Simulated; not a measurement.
**CaSiS3 (built on the sites of a database entry of CaSnO3): following an unstable mode**

Which phase does CaSiS3 (built on the sites of a database entry of CaSnO3) fall into along its unstable mode, and how much energy does it gain?

Calculated with an electronic-structure code; DFT LDA, scalar-relativistic, plane waves, PAW.

This is a report of a sequence of runs, with most program output left out.

The structure was built from a prototype and need not be the compound's stable phase.

## (1) The structure

Symmetry: Pm-3m, No. 221, cubic system. Conventional cell: a = 4.989 Å, b = 4.989 Å, c = 4.989 Å, α = 90.00°, β = 90.00°, γ = 90.00°. Ca has 6 S at 2.49 Å nearest. Nearest to Si lie 12 S at 3.53 Å. Nearest to S lie 2 Ca at 2.49 Å. Farther neighbours and most contacts between anions are not listed.

## (2) The dispersion

The cell comes from relaxations at this level that are not shown. Stability and thermal properties need the whole zone. Linear response on a 2×2×2 q mesh gives force constants as far as a supercell of that size would.

File input.yaml:

```yaml
crystal:
  lattice:
    - [4.9888460449, 0.0, 0.0]
    - [0.0, 4.9888460449, 0.0]
    - [0.0, 0.0, 4.9888460449]
  atoms:
    - { symbol: Ca, position: [0.5, 0.5, 0.5] }
    - { symbol: Si, position: [0.0, 0.0, 0.0] }
    - { symbol: S, position: [0.0, 0.5, 0.5] }
    - { symbol: S, position: [0.5, 0.0, 0.5] }
    - { symbol: S, position: [0.5, 0.5, 0.0] }
kpoints:
  mp_grid: { grid: [6, 6, 6] }
hamiltonian:
  xc: lda
scf:
  occupations: { method: methfessel_paxton, width: 0.15 }
output:
  eigenvalues: true
phonons:
  method: dfpt
  qmesh: [2, 2, 2]
  temperatures: { t_max: 1000, t_step: 50 }
  qpath:
    path:
      - [[0.0, 0.0, 0.0], [0.0, 0.5, 0.0], [0.5, 0.5, 0.0], [0.0, 0.0, 0.0], [0.5, 0.5, 0.5], [0.0, 0.5, 0.0]]
      - [[0.5, 0.5, 0.5], [0.5, 0.5, 0.0]]
    npoints: 10
```

Launch:

```sh
> dft run input.yaml --threads 4 --pin off --max-ram 7168MiB --backend cpu --events-out ev --progress --plain --runs-dir out
```

The job ended after 91 s (4 threads of Arm Neoverse V2, shared host; peak memory 0.76 GiB; 5.8 min of CPU time).

This step gave:

```yaml
volume_per_atom: 24.83 Å³
gap_on_the_k_mesh: 0 eV
sum_rule_residual_before_enforcement: 1.18e-5 eV/Å²
lowest_frequency_on_the_path: -239.0 cm⁻¹
point_group: m-3m
highest_frequency_on_the_path_or_at_a_solved_wavevector: 475.8 cm⁻¹
highest_optical_mode_at_the_zone_centre_no_lo_to_term: 475.8 cm⁻¹
lowest_optical_zone_centre_mode: -238.8 cm⁻¹
lowest_mode_on_the_q_mesh_acoustic_modes_at_gamma_apart: -239.0 cm⁻¹
```

Frequencies (cm⁻¹) solved at each irreducible wavevector; negative means imaginary. Frequencies by wavevector, by row:

| q in reciprocal lattice units | star | mode 1 | mode 2 | mode 3 | mode 4 | mode 13 | mode 14 | mode 15 |
| --- | --- | --- | --- | --- | --- | --- | --- | --- |
| 0 0 0 | 1 | -238.8 | -238.8 | -238.8 | -146.9 | 475.8 | 475.8 | 475.8 |
| 0 0 -0.5 | 3 | -221.3 | -221.3 | -186.5 | -159.2 | 350.8 | 474.2 | 474.2 |
| 0 -0.5 -0.5 | 3 | -223.4 | -223.4 | -173.2 | -164.5 | 360.5 | 360.9 | 473.1 |
| -0.5 -0.5 -0.5 | 1 | -239 | -239 | -239 | -170.7 | 363.4 | 373.5 | 373.5 |

Interpolated from a 2×2×2 q mesh. Phonon branches along the path, in cm⁻¹:

| point | branch 1 | branch 2 | branch 3 | branch 4 | branch 12 | branch 13 | branch 14 | branch 15 |
| --- | --- | --- | --- | --- | --- | --- | --- | --- |
| Γ | -239 | -239 | -239 | -147 | 0 | 476 | 476 | 476 |
| halfway | -230 | -230 | -213 | -168 | 167 | 438 | 475 | 475 |
| X | -221 | -221 | -186 | -159 | 305 | 351 | 474 | 474 |
| halfway | -220 | -205 | -199 | -180 | 301 | 356 | 439 | 474 |
| M | -223 | -223 | -173 | -164 | 298 | 360 | 361 | 473 |
| halfway | -224 | -218 | -202 | -170 | 162 | 438 | 438 | 474 |
| Γ | -239 | -239 | -239 | -147 | 0 | 476 | 476 | 476 |
| halfway | -224 | -224 | -184 | -170 | 160 | 438 | 439 | 439 |
| R | -239 | -239 | -239 | -171 | 293 | 363 | 374 | 374 |
| halfway | -225 | -215 | -207 | -177 | 298 | 361 | 439 | 440 |
| X | -221 | -221 | -186 | -159 | 305 | 351 | 474 | 474 |
| jump to R | -239 | -239 | -239 | -171 | 293 | 363 | 374 | 374 |
| halfway | -230 | -230 | -214 | -169 | 295 | 364 | 367 | 440 |
| M | -223 | -223 | -173 | -164 | 298 | 360 | 361 | 473 |

Symmetry leaves 4 wavevectors to solve. The lowest mode among them, the acoustic zeros apart, lies at q = (-0.5, -0.5, -0.5) and is imaginary, 239.0i cm⁻¹, so the energy falls along it.

## (3) The mode frozen in, largest atomic shift 0 Å

The mode followed lies at q = (-0.5, -0.5, -0.5) with frequency 239.0i cm⁻¹ and is 3-fold degenerate, the softest among the wavevectors solved. At small amplitude the distorted cell has space group no. 166 by a symmetry search on the positions. The undistorted cell that holds it gives the zero of energy on the same k mesh.

System of this step: CaSiS3 (built on the sites of a database entry of CaSnO3). Symmetry: Pm-3m, No. 221, cubic system. The conventional cell has a = 4.989 Å, b = 4.989 Å, c = 4.989 Å, α = 90.00°, β = 90.00°, γ = 90.00°. Nearest to Ca lie 6 S at 2.49 Å. Si has 12 S at 3.53 Å nearest. Nearest to S lie 2 Ca at 2.49 Å. Farther neighbours and most contacts between anions are not listed.

File input.yaml:

```yaml
crystal:
  lattice:
    - [4.9888460449, 4.9888460449, 0.0]
    - [4.9888460449, 0.0, 4.9888460449]
    - [4.9888460449, 0.0, -4.9888460449]
  atoms:
    - { symbol: Ca, position: [0.5, 0.25, 0.75] }
    - { symbol: Ca, position: [0.5, 0.75, 0.25] }
    - { symbol: Si, position: [0.0, 0.0, 0.0] }
    - { symbol: Si, position: [0.0, 0.5, 0.5] }
    - { symbol: S, position: [0.5, 0.0, 0.5] }
    - { symbol: S, position: [0.5, 0.5, 0.0] }
    - { symbol: S, position: [0.0, 0.5, 0.0] }
    - { symbol: S, position: [0.0, 0.0, 0.5] }
    - { symbol: S, position: [0.5, 0.0, 0.0] }
    - { symbol: S, position: [0.5, 0.5, 0.5] }
kpoints:
  mp_grid: { grid: [6, 6, 6] }
hamiltonian:
  xc: lda
scf:
  occupations: { method: methfessel_paxton, width: 0.15 }
output:
  forces: true
  stress: true
  eigenvalues: true
```

Elapsed: 2.5 s, on 4 threads; peak memory 0.61 GiB.

Numbers from this step:

```yaml
pressure: -0.08849 GPa
energy_from_the_undistorted_cell: 0 meV/atom
```

The run ends at a pressure of -0.09 GPa.

## (4) The mode frozen in, largest atomic shift 0.6 Å

The atoms are moved along the unstable eigenvector, the largest shift by 0.6 Å, with the cell fixed.

File input.yaml:

```yaml
crystal:
  lattice:
    - [4.9888460449, 4.9888460449, 0.0]
    - [4.9888460449, 0.0, 4.9888460449]
    - [4.9888460449, 0.0, -4.9888460449]
  atoms:
    - { symbol: Ca, position: [0.5, 0.25, 0.75] }
    - { symbol: Ca, position: [0.5, 0.75, 0.25] }
    - { symbol: Si, position: [0.0694369316, -0.0347184658, -0.1041553974] }
    - { symbol: Si, position: [-0.0694369316, 0.5347184658, 0.6041553974] }
    - { symbol: S, position: [0.4695038223, 0.0, 0.5304961777] }
    - { symbol: S, position: [0.5304961777, 0.5, -0.0304961777] }
    - { symbol: S, position: [0.0, 0.5, -0.0304961777] }
    - { symbol: S, position: [0.0, 0.0, 0.5304961777] }
    - { symbol: S, position: [0.5304961777, -0.0304961777, -0.0304961777] }
    - { symbol: S, position: [0.4695038223, 0.5304961777, 0.5304961777] }
kpoints:
  mp_grid: { grid: [6, 6, 6] }
hamiltonian:
  xc: lda
scf:
  occupations: { method: methfessel_paxton, width: 0.15 }
output:
  forces: true
  stress: true
  eigenvalues: true
```

Wall time 4.9 s (4 threads); peak memory 0.7 GiB; 19 s of CPU time.

Numbers from this step:

| Quantity | Value |
| --- | --- |
| pressure | 0.5815 GPa |
| energy from the undistorted cell | -283.2 meV/atom |

The energy, extrapolated to zero smearing, is -283.19 meV/atom against the undistorted cell.

The run ends at a pressure of 0.58 GPa, with forces up to 2.8 eV/Å.

## (5) Energy along the mode, all amplitudes (two of the runs are shown above)

An imaginary frequency means negative curvature, so the energy should fall and then rise again as anharmonic terms take over.

Numbers from this step:

| Quantity | Value |
| --- | --- |
| depth at the lowest point sampled | 283.2 meV/atom |
| largest atomic shift at that point | 0.6 Å |

Energy from the parent against largest atomic shift:

| largest atomic shift (Å) | energy from the parent (meV/atom) |
| --- | --- |
| 0.000 | 0 |
| 0.040 | -1.39 |
| 0.080 | -5.55 |
| 0.140 | -16.9 |
| 0.220 | -41.3 |
| 0.320 | -85.9 |
| 0.450 | -165 |
| 0.600 | -283 |

Displacement at unit largest shift by atom:

| atom | x (Å) | y (Å) | z (Å) | size |
| --- | --- | --- | --- | --- |
| Ca1 | 0.000 | 0.000 | 0.000 | 0.000 |
| Ca2 | 0.000 | 0.000 | 0.000 | 0.000 |
| Si3 | -0.577 | 0.577 | 0.577 | 0.999 |
| Si4 | 0.577 | -0.577 | -0.577 | 0.999 |
| S5 | 0.000 | -0.254 | -0.254 | 0.359 |
| S6 | 0.000 | 0.254 | 0.254 | 0.359 |
| S7 | -0.254 | 0.000 | 0.254 | 0.359 |
| S8 | 0.254 | 0.000 | -0.254 | 0.359 |
| S9 | -0.254 | 0.254 | 0.000 | 0.359 |
| S10 | 0.254 | -0.254 | 0.000 | 0.359 |

The lowest of the steps tried is the last one, at 0.6 Å, 283 meV/atom below the parent; the bottom of the well need not coincide with a step.

## (6) Relaxing from the distorted cell

Starting from the lowest point found, all atoms and the cell are let go, so that strain and other modes of the same symmetry can join in.

Edit input.yaml of step 4 so:

```diff
@@ -26 +26,10 @@
   eigenvalues: true
+  write_density: true
+  write_potential: true
+  elf: true
+  volumetric_format: npy
+relax:
+  adjacent_minimum: "off"
+  f_tol: 0.002
+  max_steps: 120
+  cell: { stress_tol: 0.03 }
```

Elapsed: 2.3 min, on 4 threads; peak memory 0.9 GiB.

The steps of the relaxation (22 of 23):

| step | energy less that of the first step (eV) | largest force component (eV/Å) | pressure (GPa) | volume (Å³) |
| --- | --- | --- | --- | --- |
| 1 | 0.0000 | 1.6453 | 0.58 | 248.33 |
| 2 | -2.0500 | 1.8033 | 0.67 | 252.46 |
| 3 | -4.2002 | 1.3845 | 2.08 | 254.22 |
| 4 | -5.8783 | 0.6419 | 3.90 | 263.99 |
| 5 | -6.6964 | 0.4888 | 1.81 | 285.55 |
| 6 | -7.1064 | 0.3406 | 2.21 | 300.84 |
| 7 | -7.4932 | 0.2992 | 0.17 | 319.12 |
| 8 | -7.8972 | 0.1310 | 1.05 | 331.61 |
| 9 | -8.2127 | 0.1784 | 0.64 | 340.10 |
| 10 | -8.4943 | 0.2030 | 0.38 | 338.50 |
| 11 | -8.6455 | 0.1853 | 0.91 | 329.98 |
| 13 | -8.6946 | 0.0348 | -0.05 | 337.29 |
| 14 | -8.6953 | 0.0032 | 0.01 | 336.20 |
| 15 | -8.6952 | 0.0115 | -0.01 | 336.43 |
| 16 | -8.6953 | 0.0004 | 0.00 | 336.34 |
| 17* | -8.8680 | 0.0034 | 0.51 | 336.34 |
| 18 | -8.9046 | 0.0236 | 0.14 | 341.06 |
| 19 | -8.9258 | 0.0186 | -0.02 | 344.31 |
| 20 | -8.9262 | 0.0027 | -0.02 | 344.15 |
| 21 | -8.9262 | 0.0052 | 0.01 | 344.08 |
| 22 | -8.9262 | 0.0005 | 0.00 | 344.02 |
| 23* | -8.9270 | 0.0005 | 0.00 | 344.02 |

Relaxation steps marked * repeat the geometry before them on a plane-wave basis chosen anew for their cell, so energy and pressure can jump there. Other such steps can lie between the rows shown. Relaxation step 15 was tried and not accepted.

The run keeps the 12 symmetry operations that it works with, so distortions that break them were not tested.

| cell as run | before | after | change |
| --- | --- | --- | --- |
| a (Å) | 7.055 | 7.099 | +0.6 % |
| b (Å) | 7.055 | 7.099 | +0.6 % |
| c (Å) | 7.055 | 8.884 | +25.9 % |
| β (°) | 60.00 | 66.45 | +10.7 % |
| volume (Å³/atom) | 24.83 | 34.40 | +38.5 % |

The atoms that moved most (Å, as changes of fractional coordinates times the final cell):

| atom | dx | dy | dz | length |
| --- | --- | --- | --- | --- |
| Si3 | -1.335 | 1.335 | 1.335 | 2.312 |
| Si4 | 1.335 | -1.335 | -1.335 | 2.312 |
| S7 | 0.007 | 0.037 | -0.007 | 0.038 |
| S9 | 0.007 | -0.007 | 0.037 | 0.038 |
| S8 | -0.007 | -0.037 | 0.007 | 0.038 |
| S10 | -0.007 | 0.007 | -0.037 | 0.038 |
| S5 | 0.037 | 0.007 | 0.007 | 0.038 |
| S6 | -0.037 | -0.007 | -0.007 | 0.038 |

Final coordinates:

```xyz
10
Lattice="5.0199 5.0199 0.0000 5.0199 0.0000 5.0199 6.2239 -1.2040 -6.2239" Properties=species:S:1:pos:R:3 pbc="T T T"
Ca    8.4329    1.6069   -3.4130
Ca    7.8309    2.2089    2.2089
Si   -1.8090    1.8090    1.8090
Si    7.4309   -2.4110   -2.4110
S     5.6956    1.7248   -3.2951
S     4.9463    2.6931    2.6931
S     2.3268    0.0736    2.6931
S     3.2951   -0.6757   -3.2951
S     2.3268    2.6931    0.0736
S     8.3150    1.7248   -0.6757
```

This step gave:

```
pressure          : 0.001427 GPa
volume per atom   : 34.40 Å³
gap on the k-mesh : 0.3644 eV
```

Valence density in the ac plane of the conventional cell at fractional y = 0.000, with atoms of Ca and Si and S within 0.2 Å of it. It is the smooth field of the valence electrons, not physical close to the nuclei.

Ten steps, logarithmic in the rise over the least value, from '0' (0.0 e/Å³) to '9' (4.2 e/Å³), each cell a mean:
```
98521110000000112479
44444432100123444444
34555543210123455553
33332221111111223333
10000112445432100001
00000135666764210000
00000123566543100000
00000000111110000000
00000000000000000000
01123332111123333210
22234443211123444322
98632221100011222479
98532221100112222479
12234443211124444321
00122332110122332110
00000000000000000000
00000001122210000000
00000124666653100000
00000135666664210000
11100112344321100111
34433221110112233443
34555543211124555554
43334332100012344334
98621100000000012479
```
Columns run along a (7.1 Å), rows up along c (23.6 Å), edges of the conventional cell, whose origin can differ from the input's. Atoms in or near the plane, at fractional coordinates: Ca at (0.00, 0.50), Ca at (0.00, 0.00), Si at (0.00, 0.88), Si at (0.00, 0.12), S at (0.49, 0.76), S at (0.51, 0.24).

Electrostatic potential energy in the ac plane of the conventional cell at fractional y = 0.000, with atoms of Ca and Si and S within 0.2 Å of it. With pseudopotentials it is smooth inside the atoms' cores, unlike the true potential.

Values in eV, 13 rows by 16 columns, each cell a mean:
```
-17 -11  -1   3   5   6   7   7   7   7   6   5   4   1  -7 -16
-33 -22  -3   1   3   5   7   7   7   7   6   4   2   0 -13 -31
  3   4   6   7   7   6   0  -9 -10  -4   4   7   7   6   5   4
  7   7   7   7   7   5  -4 -14 -14  -9   3   7   7   7   7   7
  7   7   7   7   6   6   6   6   6   6   6   6   7   7   7   7
  2   3   4   3   3   5   6   7   7   7   6   4   3   4   4   2
-33 -23  -4   3   5   6   7   7   7   7   7   6   4   0 -15 -31
  4   4   4   4   3   5   6   7   7   7   6   4   3   4   4   4
  7   7   7   7   7   6   6   6   6   6   6   6   7   7   7   7
  7   7   7   7   7   5  -6 -18 -18 -12   3   7   7   7   7   7
  1   3   5   6   7   6   2  -5  -7  -1   5   7   7   6   4   2
-32 -22  -3   1   2   5   7   7   7   7   6   3   1   0 -13 -30
-20 -14  -2   3   5   6   7   7   7   7   7   5   4   1  -9 -19
```
Columns run along a (7.1 Å; values clipped at the 3rd and 97th percentile), rows up along c (23.6 Å), edges of the conventional cell, whose origin can differ from the input's. Atoms in or near the plane, at fractional coordinates: Ca at (0.00, 0.50), Ca at (0.00, 0.00), Si at (0.00, 0.88), Si at (0.00, 0.12), S at (0.49, 0.76), S at (0.51, 0.24).

ELF in the ac plane of the conventional cell at fractional y = 0.000, with atoms of Ca and Si and S within 0.2 Å of it. It is the smooth field of the valence electrons, not physical close to the nuclei.

Ten even steps from '_' (0.00) to '@' (0.89), each cell a mean:
```
####==....::::::________..::--::..::**##
::--==**##%%%%%%==____::**%%@@%%##++--::
--==##%%%%%%@@%%++..__--##@@@@%%%%%%**--
++****++==----::..______..::--==++******
::::..____..--++**######**==::____....::
________..++%%@@@@++--%%@@@@##--________
________..==##%%@@@@%%@@@@%%++::________
____________..::--------::..____________
______..::::::::________..::::::..______
____::++##%%%%##==..__::**%%@@%%**--..__
..__::**@@@@@@%%++..__::**@@@@@@##==..__
%%%%++..::----::..______..::--::..--##%%
%%##==::--====--..____..::======::::**##
____--**@@@@@@%%++..__--##@@@@@@%%==..__
____..==**%%%%##==..__::**%%%%##++--____
________........__________......________
____________::--==++++++==::..__________
________..++##@@@@%%##@@@@%%**--________
________..++%%@@@@**==%%@@@@**--________
----::..____::--++****++==--..____..::--
++**##**++++==--..______::====++**##**++
--==##%%%%@@@@%%++..__--##@@@@%%%%##**--
::::--++##%%%%##==____::**%%%%##**==--::
%%%%++..........__________......__--##%%
```
Columns run along a (7.1 Å), rows up along c (23.6 Å), edges of the conventional cell, whose origin can differ from the input's. Atoms in or near the plane, at fractional coordinates: Ca at (0.00, 0.50), Ca at (0.00, 0.00), Si at (0.00, 0.88), Si at (0.00, 0.12), S at (0.49, 0.76), S at (0.51, 0.24).

The distorted start has space group R-3m; the relaxation ends in R-3m.

## (7) Summary of results

```json
{
  "unstable mode of the parent": "q = (-0.5, -0.5, -0.5), 239i cm⁻¹",
  "depth at the lowest point sampled": "283 meV/atom",
  "largest atomic shift at that point": "0.6 Å",
  "space group reached (within 0.01 Å)": "R-3m",
  "energy gained over the parent (first relaxation, on the mesh of the frozen mode)": "1176 meV/atom",
  "volume per atom, phase reached": "34.4 Å³",
  "gap on the k-mesh, phase reached": "0.364 eV"
}
```

**Reading.** Along this mode the structure falls into R-3m, 1176 meV/atom below the parent. At the parent's cell the well is 283.2 meV/atom deep on the steps tried, with its lowest point at a shift of 0.6 Å. That is the last step tried, so the steps alone don't bracket the bottom of the well. Relaxing atoms and cell changes the gain by +893.03 meV/atom against the lowest step (energies at zero smearing). Most of the total comes from this relaxation. The modes of the phase reached were not computed on this path. Of the 6 patterns followed to their end from this parent, this one ends 285 meV/atom above the lowest, Imma. Each path keeps the symmetry of its pattern, so a lower phase may lie along a pattern not tried. With no gap, or one that is small against the smearing, the frequencies hang on the k mesh and the smearing, most of all near Kohn anomalies. The volume moved by more than a tenth on the k mesh of the start, so the energy gain is rough. A phonon run warned that its eigensolver left some bands unconverged in a pass. The starting cell was built on a prototype and not taken from a measurement, so the phase need not exist.

[Logs are printed without paths, hosts, clocks, repeated set-up lines and the standing remarks that a program may print on its own settings, such as how far it seeks lower states.]

[Hosts, paths, dates, database ids (printed as entryN), source tags and the programs' standing remarks are cut or masked in the printed files.]
